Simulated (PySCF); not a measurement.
Gas-phase reaction: GeHCl + 3 H + GeCl₃ ⇌ 2 GeH₂Cl₂

Computed with PySCF and rigid-rotor harmonic-oscillator thermochemistry at 1 bar. † marks an energy on the PBE0/def2-TZVP geometry and frequencies; other levels use their own. MP2 freezes the core. Open shells (unrestricted): H (multiplicity 2), GeCl₃ (multiplicity 2); the rest are closed-shell singlets. Ge: all electrons, no relativistic terms. GeHCl, GeCl₃: computed as isolated molecules; such fragments, hydroxides, amides, oligomers or adducts are transient or little studied in the gas. MP2 isn't extrapolated to the basis-set limit; its ΔH°(298 K) is -856.0 kJ in def2-SVP and -883.9 kJ in def2-TZVPP. The harmonic model lacks anharmonicity and excited electronic states, which grow with temperature; levels with a mode under 35 cm⁻¹ are left out.

ΔH° and ΔS° at 298 K: M06-2X/def2-TZVP† -869 kJ, -343 J/K; MP2/def2-TZVPP† -884 kJ, -343 J/K; PBE/def2-SVP -827 kJ, -344 J/K.

### Question
With the heat capacities included, give log10 K (1 bar) at 500, 800, 1000, 1800, 2500 K from M06-2X/def2-TZVP†, MP2/def2-TZVPP†, PBE/def2-SVP.

### Answer
| T (K) | M06-2X/def2-TZVP† | MP2/def2-TZVPP† | PBE/def2-SVP |
|---|---|---|---|
| 500 | 72.7 | 74.2 | 68.2 |
| 800 | 38.2 | 39.2 | 35.4 |
| 1000 | 26.7 | 27.4 | 24.4 |
| 1800 | 6.1 | 6.6 | 4.9 |
| 2500 | -1.0 | -0.7 | -1.9 |
